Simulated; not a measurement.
# CmCl3: which shell does photoemission see at 21.2 and 40.8 eV? (LDA)

The valence band of CmCl3 mixes several shells. Work out by hand which one leads the spectrum's area at each photon energy.

Filled states come from the projected DOS of the program (LDA, plane waves); cross sections σ and asymmetry parameters β are those of free atoms in a Dirac–Hartree–Slater calculation. A shell's area is states × σ × angular factor, which is 1 + β·P₂(cos θ) for linear light, with θ = 10° from the polarisation and P₂ = 0.955.

**At 21.2 eV** (states counted from 11.2 eV below the zero; other shells add 0.3 to the products' sum of 256):

```
shell  filled states a cell  cross section (Mb an electron)     β  angular factor  product  share by hand (%)  share in the simulated spectrum (%)
Cm 6p                  0.00                               0  0.00            1.00        0                  0                                    0
Cm 6d                  2.74                            2.98  0.63            1.60     13.1                  5                                    5
Cm 5f                 14.34                           0.305  1.68            2.60     11.4                  4                                    4
Cl 3s                  0.28                               0  0.00            1.00        0                  0                                    0
Cl 3p                 31.65                            2.72  1.77            2.69      231                 90                                   90
```

**At 40.8 eV** (states counted from 21.7 eV below the zero; other shells add 0.087 to the products' sum of 66.9):

| shell | filled states a cell | cross section (Mb an electron) | β | angular factor | product | share by hand (%) | share in the simulated spectrum (%) |
| --- | --- | --- | --- | --- | --- | --- | --- |
| Cm 6p | 11.43 | 0.655 | 1.98 | 2.89 | 21.7 | 32 | 32 |
| Cm 6d | 3.56 | 0.594 | 1.09 | 2.04 | 4.31 | 6 | 6 |
| Cm 5f | 14.36 | 1.43 | 0.58 | 1.55 | 31.8 | 48 | 48 |
| Cl 3s | 11.02 | 0.186 | 2.00 | 2.91 | 5.96 | 9 | 9 |
| Cl 3p | 31.92 | 0.12 | -0.21 | 0.80 | 3.07 | 5 | 5 |

Cl 3p leads at 21.2 eV and Cm 5f at 40.8 eV. Between the two energies σ of Cl 3p changes by a factor 0.044 and that of Cm 5f by 4.7, so their ratio moves 106-fold in favour of the second. The simulated spectrum uses the same rule on the energy-resolved DOS, so the two share columns agree within a few points.

Only crystals where the two columns agree within 4 points and the lead is clear are worked in this form. Free-atom cross sections ignore the solid's final states, no escape depth or background enters, and the count of states a shell hangs on the projection.

Cost of the run (SCF, bands and DOS, LDA, spin-polarised, CmCl3, 8 atoms, k-mesh 3×3×6, cutoff 420 eV, dense mesh 6×6×10): 67 s of wall time on 4 threads of Intel Xeon Platinum 8259CL at 2.50GHz (Skylake/Cascade Lake), shared host.

[Logs are printed without paths, hosts, clocks, repeated set-up lines and the standing remarks that a program may print on its own settings, such as how far it seeks lower states.]
